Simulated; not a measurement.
# Preparing Li2Al2SiO6 (C222) as a host crystal, part 4 of 4

Aim: the runs on the perfect crystal Li2Al2SiO6 (C222) that a defect calculation needs first.

Plane-wave PAW DFT, PBEsol; relaxation of the host's cell and atoms; PAW set soft_1 (the session's first sound run).

So far. Step 3 (Dielectric tensors of the host): The principal values of the electronic dielectric tensor are 2.46, 2.46 and 2.48. The principal values of the static dielectric tensor are 4.97, 5.03 and 5.75.

**7. Defect free supercell relaxed from displaced atoms**

This step: plane-wave PAW DFT, PBEsol; relaxation of the defect-free supercell from random displacements, a test of the host's stability; PAW set soft_1.

The input, pristine.rattled/input.yaml:

```yaml
crystal:
  lattice:
    - [5.2838365945, -9.1319238219, 0.0]
    - [5.2838365945, 9.1319238219, 0.0]
    - [0.0, 0.0, 11.4637770861]
  atoms:
    - { symbol: Li, position: [0.0, 0.0, 0.108903947] }
    - { symbol: Li, position: [0.0, 0.0, 0.391096053] }
    - { symbol: Al, position: [0.25, 0.0, 0.0806407038] }
    - { symbol: Al, position: [0.0, 0.25, 0.4193592962] }
    - { symbol: Si, position: [0.25, 0.25, 0.25] }
    - { symbol: O, position: [0.1071335972, 0.2035321772, 0.3313657215] }
    - { symbol: O, position: [0.2964678228, 0.3928664028, 0.1686342785] }
    - { symbol: O, position: [0.0875574712, 0.4124425288, 0.0] }
    - { symbol: O, position: [0.3928664028, 0.2964678228, 0.3313657215] }
    - { symbol: O, position: [0.2035321772, 0.1071335972, 0.1686342785] }
    - { symbol: O, position: [0.4124425288, 0.0875574712, 0.0] }
    - { symbol: Li, position: [0.0, 0.0, 0.608903947] }
    - { symbol: Li, position: [0.0, 0.0, 0.891096053] }
    - { symbol: Al, position: [0.25, 0.0, 0.5806407038] }
    - { symbol: Al, position: [0.0, 0.25, 0.9193592962] }
    - { symbol: Si, position: [0.25, 0.25, 0.75] }
    - { symbol: O, position: [0.1071335972, 0.2035321772, 0.8313657215] }
    - { symbol: O, position: [0.2964678228, 0.3928664028, 0.6686342785] }
    - { symbol: O, position: [0.0875574712, 0.4124425288, 0.5] }
    - { symbol: O, position: [0.3928664028, 0.2964678228, 0.8313657215] }
    - { symbol: O, position: [0.2035321772, 0.1071335972, 0.6686342785] }
    - { symbol: O, position: [0.4124425288, 0.0875574712, 0.5] }
    - { symbol: Li, position: [0.0, 0.5, 0.108903947] }
    - { symbol: Li, position: [0.0, 0.5, 0.391096053] }
    - { symbol: Al, position: [0.25, 0.5, 0.0806407038] }
    - { symbol: Al, position: [0.0, 0.75, 0.4193592962] }
    - { symbol: Si, position: [0.25, 0.75, 0.25] }
    - { symbol: O, position: [0.1071335972, 0.7035321772, 0.3313657215] }
    - { symbol: O, position: [0.2964678228, 0.8928664028, 0.1686342785] }
    - { symbol: O, position: [0.0875574712, 0.9124425288, 0.0] }
    - { symbol: O, position: [0.3928664028, 0.7964678228, 0.3313657215] }
    - { symbol: O, position: [0.2035321772, 0.6071335972, 0.1686342785] }
    - { symbol: O, position: [0.4124425288, 0.5875574712, 0.0] }
    - { symbol: Li, position: [0.0, 0.5, 0.608903947] }
    - { symbol: Li, position: [0.0, 0.5, 0.891096053] }
    - { symbol: Al, position: [0.25, 0.5, 0.5806407038] }
    - { symbol: Al, position: [0.0, 0.75, 0.9193592962] }
    - { symbol: Si, position: [0.25, 0.75, 0.75] }
    - { symbol: O, position: [0.1071335972, 0.7035321772, 0.8313657215] }
    - { symbol: O, position: [0.2964678228, 0.8928664028, 0.6686342785] }
    - { symbol: O, position: [0.0875574712, 0.9124425288, 0.5] }
    - { symbol: O, position: [0.3928664028, 0.7964678228, 0.8313657215] }
    - { symbol: O, position: [0.2035321772, 0.6071335972, 0.6686342785] }
    - { symbol: O, position: [0.4124425288, 0.5875574712, 0.5] }
    - { symbol: Li, position: [0.5, 0.0, 0.108903947] }
    - { symbol: Li, position: [0.5, 0.0, 0.391096053] }
    - { symbol: Al, position: [0.75, 0.0, 0.0806407038] }
    - { symbol: Al, position: [0.5, 0.25, 0.4193592962] }
    - { symbol: Si, position: [0.75, 0.25, 0.25] }
    - { symbol: O, position: [0.6071335972, 0.2035321772, 0.3313657215] }
    - { symbol: O, position: [0.7964678228, 0.3928664028, 0.1686342785] }
    - { symbol: O, position: [0.5875574712, 0.4124425288, 0.0] }
    - { symbol: O, position: [0.8928664028, 0.2964678228, 0.3313657215] }
    - { symbol: O, position: [0.7035321772, 0.1071335972, 0.1686342785] }
    - { symbol: O, position: [0.9124425288, 0.0875574712, 0.0] }
    - { symbol: Li, position: [0.5, 0.0, 0.608903947] }
    - { symbol: Li, position: [0.5, 0.0, 0.891096053] }
    - { symbol: Al, position: [0.75, 0.0, 0.5806407038] }
    - { symbol: Al, position: [0.5, 0.25, 0.9193592962] }
    - { symbol: Si, position: [0.75, 0.25, 0.75] }
    - { symbol: O, position: [0.6071335972, 0.2035321772, 0.8313657215] }
    - { symbol: O, position: [0.7964678228, 0.3928664028, 0.6686342785] }
    - { symbol: O, position: [0.5875574712, 0.4124425288, 0.5] }
    - { symbol: O, position: [0.8928664028, 0.2964678228, 0.8313657215] }
    - { symbol: O, position: [0.7035321772, 0.1071335972, 0.6686342785] }
    - { symbol: O, position: [0.9124425288, 0.0875574712, 0.5] }
    - { symbol: Li, position: [0.5, 0.5, 0.108903947] }
    - { symbol: Li, position: [0.5, 0.5, 0.391096053] }
    - { symbol: Al, position: [0.75, 0.5, 0.0806407038] }
    - { symbol: Al, position: [0.5, 0.75, 0.4193592962] }
    - { symbol: Si, position: [0.75, 0.75, 0.25] }
    - { symbol: O, position: [0.6071335972, 0.7035321772, 0.3313657215] }
    - { symbol: O, position: [0.7964678228, 0.8928664028, 0.1686342785] }
    - { symbol: O, position: [0.5875574712, 0.9124425288, 0.0] }
    - { symbol: O, position: [0.8928664028, 0.7964678228, 0.3313657215] }
    - { symbol: O, position: [0.7035321772, 0.6071335972, 0.1686342785] }
    - { symbol: O, position: [0.9124425288, 0.5875574712, 0.0] }
    - { symbol: Li, position: [0.5, 0.5, 0.608903947] }
    - { symbol: Li, position: [0.5, 0.5, 0.891096053] }
    - { symbol: Al, position: [0.75, 0.5, 0.5806407038] }
    - { symbol: Al, position: [0.5, 0.75, 0.9193592962] }
    - { symbol: Si, position: [0.75, 0.75, 0.75] }
    - { symbol: O, position: [0.6071335972, 0.7035321772, 0.8313657215] }
    - { symbol: O, position: [0.7964678228, 0.8928664028, 0.6686342785] }
    - { symbol: O, position: [0.5875574712, 0.9124425288, 0.5] }
    - { symbol: O, position: [0.8928664028, 0.7964678228, 0.8313657215] }
    - { symbol: O, position: [0.7035321772, 0.6071335972, 0.6686342785] }
    - { symbol: O, position: [0.9124425288, 0.5875574712, 0.5] }
basis:
  ecutwfc: 420
  xc_grid: 2
hamiltonian:
  xc: pbesol
  pseudopotentials: { kind: paw, paw: { folder: soft_1 }, xc_functional: pbe }
kpoints:
  mp_grid: { grid: [1, 1, 1], shift: [0.25, 0.25, 0.25] }
scf:
  occupations: { method: fermi_dirac, width: 0.01 }
  max_iter: 80
output:
  forces: true
relax:
  f_tol: 0.01
  max_steps: 120
  random_displacement: { amplitude: 0.08, seed: 7431 }
checkpoint:
  write: "../pristine.rattled.run"
  compress: false
  write_wavefunctions: false
  write_every: 100000
```

Run with:

```
> dft run input.yaml --threads 4 --pin off --max-ram 7536MiB --backend cpu --events-out ev --progress --plain --runs-dir out
```

Numbers of over 12 decimals in the logs are rounded to 6 here.

Output:

```text
[...]
Crystal: 88 atoms, lattice volume = 1106.291 Å³
Basis set: ecut = 420 eV, 21597 PW (Γ), exchange–correlation on 144×144×160 points (8 copies of the dense FFT grid, shifted against one another)
Bands: 296, of which v1, the nominal top of the filled ones, is band 208 counted from 1 (207 counted from 0)
Symmetry: 1 space group operations
k-points: 1
[...]
SCF iter   1: F=—  HF=-43689.925384 eV  |F-HF|=—  |Δ(HF+E_count)|=         —  Δρ=1.08e-1  dr2=1.42e2  ethr=3.10e-3  ⟨swp⟩=6.0  Hψ=1316  notcnv=0  defer=27
[...]
SCF iter   9: F=-43648.964134 eV  HF=-43648.964134 eV  |F-HF|=2.10e-7  |Δ(HF+E_count)|=   7.21e-7  Δρ=5.13e-6  dr2=2.82e-7  ethr=6.01e-10  ⟨swp⟩=4.0  Hψ=843  notcnv=0
SCF 1 converged in 9 iterations: F = -43648.964134 eV  dr2 = 2.82e-7
[...]
relax step   1: F+E_penalty+E_count = -43648.96413384 eV  Δ(F+E_penalty+E_count) = +0.000e0 eV  max|allowed force component| = 4.979e0 eV/Å  Δτ_max = 0.0000 Å  (9 SCF iters, dr2 threshold 2.50e-6 eV, accepted)
[...]
relax step   2: F+E_penalty+E_count = -43652.57431235 eV  Δ(F+E_penalty+E_count) = -3.610e0 eV  max|allowed force component| = 2.982e0 eV/Å  Δτ_max = 0.0555 Å  (6 SCF iters, dr2 threshold 1.00e-4 eV, accepted)
relax step   3: F+E_penalty+E_count = -43655.05360292 eV  Δ(F+E_penalty+E_count) = -2.479e0 eV  max|allowed force component| = 1.112e-1 eV/Å  Δτ_max = 0.1000 Å  (6 SCF iters, dr2 threshold 1.00e-4 eV, accepted)
relax step   4: F+E_penalty+E_count = -43655.07080978 eV  Δ(F+E_penalty+E_count) = -1.721e-2 eV  max|allowed force component| = 1.487e-2 eV/Å  Δτ_max = 0.0357 Å  (7 SCF iters, dr2 threshold 7.73e-7 eV, accepted)
SCF iter   1: F=—  HF=-43655.071183 eV  |F-HF|=—  |Δ(HF+E_count)|=         —  Δρ=5.31e-4  dr2=2.58e-3  ethr=6.51e-6  ⟨swp⟩=3.0  Hψ=549  notcnv=0  defer=84
[...]
SCF iter   7: F=-43655.071204 eV  HF=-43655.071204 eV  |F-HF|=8.67e-9  |Δ(HF+E_count)|=   1.09e-8  Δρ=7.20e-7  dr2=4.57e-9  ethr=2.40e-11  ⟨swp⟩=4.0  Hψ=799  notcnv=0
SCF 5 converged in 7 iterations: F = -43655.071204 eV  dr2 = 4.57e-9
relax step   5: F+E_penalty+E_count = -43655.07120409 eV  Δ(F+E_penalty+E_count) = -3.943e-4 eV  max|allowed force component| = 1.297e-3 eV/Å  Δτ_max = 0.0090 Å  (7 SCF iters, accepted)
SCF converged after 7 iterations
Free energy (F): -43655.071204 eV
[...]
Internal energy: -43655.071204 eV  (E = F + TS)
E sigma→0 (E₀):  -43655.071204 eV
Fermi energy:    4.500216 eV
[...]
--- Forces (eV/Å), atoms counted from 1 ---
  atom   1  Li     0.00001137     0.00042637     0.00036030
  atom   2  Li     0.00012288     0.00092701    -0.00023705
  atom   3  Al     0.00048568     0.00050951    -0.00000486
  atom   4  Al    -0.00004341     0.00037642     0.00013647
  atom   5  Si    -0.00008144     0.00053143     0.00101399
  atom   6  O      0.00058479    -0.00049443    -0.00060883
  atom   7  O      0.00011580     0.00014671    -0.00100428
  atom   8  O      0.00062868     0.00018955     0.00005632
  atom   9  O     -0.00041247     0.00059523     0.00009393
  atom  10  O      0.00006974    -0.00048552    -0.00012725
  atom  11  O      0.00032083     0.00005697     0.00013983
  atom  12  Li    -0.00052373    -0.00019871     0.00088353
  atom  13  Li     0.00032086     0.00008363    -0.00053313
  atom  14  Al     0.00011293     0.00023363    -0.00000411
  atom  15  Al     0.00001074    -0.00018020    -0.00065337
  atom  16  Si    -0.00085321    -0.00018130    -0.00014944
  atom  17  O     -0.00009740    -0.00000964    -0.00029264
  atom  18  O     -0.00043751    -0.00023664    -0.00040548
  atom  19  O      0.00083680     0.00027688    -0.00040509
  atom  20  O     -0.00010247    -0.00031519     0.00115776
  atom  21  O     -0.00048159    -0.00061650     0.00030833
  atom  22  O     -0.00034228    -0.00000126    -0.00005004
  atom  23  Li    -0.00054373    -0.00057335    -0.00026223
  atom  24  Li    -0.00002571     0.00052287     0.00010445
  atom  25  Al    -0.00022869    -0.00059056    -0.00008649
  atom  26  Al    -0.00031330     0.00069329     0.00113014
  atom  27  Si     0.00001847     0.00027028     0.00055847
  atom  28  O      0.00033229    -0.00012495    -0.00093275
  atom  29  O     -0.00029545    -0.00029639     0.00001730
  atom  30  O      0.00043075    -0.00007066     0.00011419
  atom  31  O     -0.00083100     0.00062392     0.00014231
  atom  32  O      0.00007013    -0.00020504     0.00017459
  atom  33  O      0.00046160     0.00059506     0.00033795
  atom  34  Li     0.00008085    -0.00035971     0.00019308
  atom  35  Li    -0.00019003     0.00031495    -0.00048634
  atom  36  Al    -0.00058038    -0.00009912     0.00072575
  atom  37  Al    -0.00044612     0.00118541    -0.00118781
  atom  38  Si    -0.00023670    -0.00022297    -0.00045445
  atom  39  O     -0.00003939     0.00073072     0.00011410
  atom  40  O     -0.00056136    -0.00102925    -0.00026547
[...]
atom  77  O      0.00051441     0.00022789     0.00012291
  atom  78  Li    -0.00017663    -0.00070867     0.00033946
  atom  79  Li     0.00028068    -0.00006515    -0.00051047
  atom  80  Al     0.00003302     0.00035881     0.00085521
  atom  81  Al     0.00027078    -0.00062574    -0.00084736
  atom  82  Si     0.00050124    -0.00015878    -0.00129664
  atom  83  O     -0.00014045     0.00068879     0.00016333
  atom  84  O     -0.00066620    -0.00070381    -0.00025247
  atom  85  O      0.00057348     0.00018913    -0.00052977
  atom  86  O      0.00048081     0.00017960     0.00092375
  atom  87  O      0.00001383    -0.00084824     0.00000494
  atom  88  O      0.00043732    -0.00002999    -0.00055904
  max |Σ_I F_I| component: 9.57e-5 eV/Å
--- Relaxed structure (5 steps of the walk, 5 accepted, 0 SCFs on fresh bases) ---
  F+E_penalty+E_count = -43655.07120409 eV   max|allowed force component| = 1.297e-3 eV/Å
  atoms:
    - { symbol: Li, position: [-0.000534, -0.000215, 0.108841] }
    - { symbol: Li, position: [-0.000338, -0.000310, 0.391062] }
    - { symbol: Al, position: [0.249464, -0.000208, 0.080622] }
    - { symbol: Al, position: [-0.000415, 0.249658, 0.419331] }
    - { symbol: Si, position: [0.249683, 0.249873, 0.249978] }
    - { symbol: O, position: [0.106981, 0.203282, 0.331590] }
    - { symbol: O, position: [0.296046, 0.392926, 0.168867] }
    - { symbol: O, position: [0.086915, 0.412031, 0.000130] }
    - { symbol: O, position: [0.392737, 0.296222, 0.331088] }
    - { symbol: O, position: [0.203048, 0.107155, 0.168378] }
    - { symbol: O, position: [0.411839, 0.087137, -0.000140] }
    - { symbol: Li, position: [-0.000511, -0.000130, 0.608825] }
    - { symbol: Li, position: [-0.000374, -0.000315, 0.891065] }
    - { symbol: Al, position: [0.249492, -0.000129, 0.580633] }
    - { symbol: Al, position: [-0.000388, 0.249688, 0.919320] }
    - { symbol: Si, position: [0.249738, 0.249974, 0.749976] }
    - { symbol: O, position: [0.107055, 0.203327, 0.831623] }
    - { symbol: O, position: [0.296086, 0.393076, 0.668928] }
    - { symbol: O, position: [0.086911, 0.412012, 0.500125] }
    - { symbol: O, position: [0.392806, 0.296261, 0.831052] }
    - { symbol: O, position: [0.203090, 0.107315, 0.668295] }
    - { symbol: O, position: [0.411890, 0.087178, 0.499894] }
    - { symbol: Li, position: [-0.000521, 0.499833, 0.108920] }
    - { symbol: Li, position: [-0.000344, 0.499692, 0.391102] }
    - { symbol: Al, position: [0.249466, 0.499787, 0.080640] }
    - { symbol: Al, position: [-0.000354, 0.749700, 0.419321] }
    - { symbol: Si, position: [0.249732, 0.749905, 0.249982] }
    - { symbol: O, position: [0.107052, 0.703294, 0.331626] }
    - { symbol: O, position: [0.296023, 0.892915, 0.168838] }
    - { symbol: O, position: [0.086933, 0.912050, 8.622502237070188e-5] }
    - { symbol: O, position: [0.392825, 0.796313, 0.331063] }
    - { symbol: O, position: [0.203092, 0.607171, 0.168401] }
    - { symbol: O, position: [0.411826, 0.587118, -0.000145] }
    - { symbol: Li, position: [-0.000545, 0.499823, 0.608884] }
    - { symbol: Li, position: [-0.000317, 0.499708, 0.891135] }
    - { symbol: Al, position: [0.249474, 0.499846, 0.580617] }
    - { symbol: Al, position: [-0.000380, 0.749663, 0.919338] }
    - { symbol: Si, position: [0.249718, 0.749945, 0.749976] }
    - { symbol: O, position: [0.107036, 0.703273, 0.831632] }
    - { symbol: O, position: [0.296037, 0.893057, 0.668945] }
    - { symbol: O, position: [0.086976, 0.912091, 0.500074] }
    - { symbol: O, position: [0.392796, 0.796256, 0.831047] }
    - { symbol: O, position: [0.203091, 0.607296, 0.668290] }
    - { symbol: O, position: [0.411825, 0.587127, 0.499821] }
    - { symbol: Li, position: [0.499461, -0.000195, 0.108876] }
    - { symbol: Li, position: [0.499669, -0.000289, 0.391150] }
    - { symbol: Al, position: [0.749472, -0.000177, 0.080614] }
    - { symbol: Al, position: [0.499615, 0.249688, 0.419331] }
    - { symbol: Si, position: [0.749695, 0.249918, 0.249978] }
    - { symbol: O, position: [0.606987, 0.203267, 0.331595] }
    - { symbol: O, position: [0.796037, 0.393004, 0.168914] }
    - { symbol: O, position: [0.586936, 0.412054, 0.000110] }
    - { symbol: O, position: [0.892749, 0.296253, 0.331088] }
    - { symbol: O, position: [0.703099, 0.107252, 0.168323] }
    - { symbol: O, position: [0.911821, 0.087128, -0.000185] }
    - { symbol: Li, position: [0.499476, -0.000137, 0.608916] }
    - { symbol: Li, position: [0.499644, -0.000314, 0.891095] }
    - { symbol: Al, position: [0.749467, -0.000178, 0.580652] }
    - { symbol: Al, position: [0.499621, 0.249680, 0.919341] }
    - { symbol: Si, position: [0.749728, 0.249948, 0.749981] }
    - { symbol: O, position: [0.607069, 0.203307, 0.831656] }
    - { symbol: O, position: [0.796006, 0.392992, 0.668877] }
    - { symbol: O, position: [0.586953, 0.412091, 0.500063] }
    - { symbol: O, position: [0.892846, 0.296327, 0.831025] }
    - { symbol: O, position: [0.703093, 0.107244, 0.668363] }
    - { symbol: O, position: [0.911814, 0.087111, 0.499845] }
    - { symbol: Li, position: [0.499473, 0.499805, 0.108870] }
    - { symbol: Li, position: [0.499623, 0.499690, 0.391044] }
    - { symbol: Al, position: [0.749476, 0.499830, 0.080636] }
    - { symbol: Al, position: [0.499623, 0.749695, 0.419333] }
    - { symbol: Si, position: [0.749728, 0.749936, 0.249974] }
    - { symbol: O, position: [0.607051, 0.703333, 0.331619] }
    - { symbol: O, position: [0.796059, 0.892997, 0.168877] }
    - { symbol: O, position: [0.586920, 0.912036, 0.000107] }
    - { symbol: O, position: [0.892813, 0.796270, 0.331046] }
    - { symbol: O, position: [0.703069, 0.607229, 0.168354] }
    - { symbol: O, position: [0.911861, 0.587139, -0.000119] }
    - { symbol: Li, position: [0.499480, 0.499877, 0.608834] }
    - { symbol: Li, position: [0.499632, 0.499687, 0.891092] }
    - { symbol: Al, position: [0.749475, 0.499854, 0.580608] }
    - { symbol: Al, position: [0.499597, 0.749665, 0.919337] }
    - { symbol: Si, position: [0.749707, 0.749922, 0.749989] }
    - { symbol: O, position: [0.607021, 0.703287, 0.831626] }
    - { symbol: O, position: [0.796075, 0.893027, 0.668933] }
    - { symbol: O, position: [0.586908, 0.912028, 0.500154] }
    - { symbol: O, position: [0.892767, 0.796211, 0.831073] }
    - { symbol: O, position: [0.703064, 0.607259, 0.668316] }
    - { symbol: O, position: [0.911868, 0.587174, 0.499866] }
```

Elapsed: 70 s, on 4 threads of Arm Neoverse V1, shared host; peak memory 1.9 GiB; 4.5 min of CPU time.

Relaxation path:

```
step  energy less that of the first step (eV)  largest force component (eV/Å)
   1                                   0.0000                          4.9789
   2                                  -3.6102                          2.9821
   3                                  -6.0895                          0.1112
   4                                  -6.1067                          0.0149
   5                                  -6.1071                          0.0013
```

The relaxation ends 69 meV an atom lower than the displaced start, with a largest force component of 0.0013 eV/Å.

**8. What came out**

```json
{
 "primitive cell vectors, lengths": "5.275, 5.275, 5.732 Å",
 "electronic dielectric constant": "principal values (2.46, 2.46, 2.48)",
 "static dielectric constant": "principal values (4.97, 5.03, 5.75)",
 "gap on the k-mesh of the response run (PBEsol)": "4.59 eV",
 "supercell relaxed in its symmetry less the displaced and relaxed one": "0.000 eV",
 "energy an atom at one point at (¼, ¼, ¼) less that on the dense mesh": "0.000 eV"
}
```

**Reading.** Step 7: The energy fell by 6.107 eV from the randomly displaced start; against the sites as typed, O40 ends farthest off, by 0.01 Å, once the mean shift is taken out. The displaced cell ends within 0.01 eV of the symmetric one relaxed in its symmetry, so no lower structure shows in this supercell. The k-mesh can miss the band edges, so this gap is an upper bound at this level. All at zero temperature.

[Logs are printed without paths, hosts, clocks, repeated set-up lines and the standing remarks that a program may print on its own settings, such as how far it seeks lower states.]

[Hosts, paths, dates, database ids (printed as entryN), source tags and the programs' standing remarks are cut or masked in the printed files.]

[Runs of the host that timed out are not shown.]

[For some hosts the program warned that the k-mesh of the response run may be too coarse for force constants and the static dielectric constant; such warnings are not always shown.]
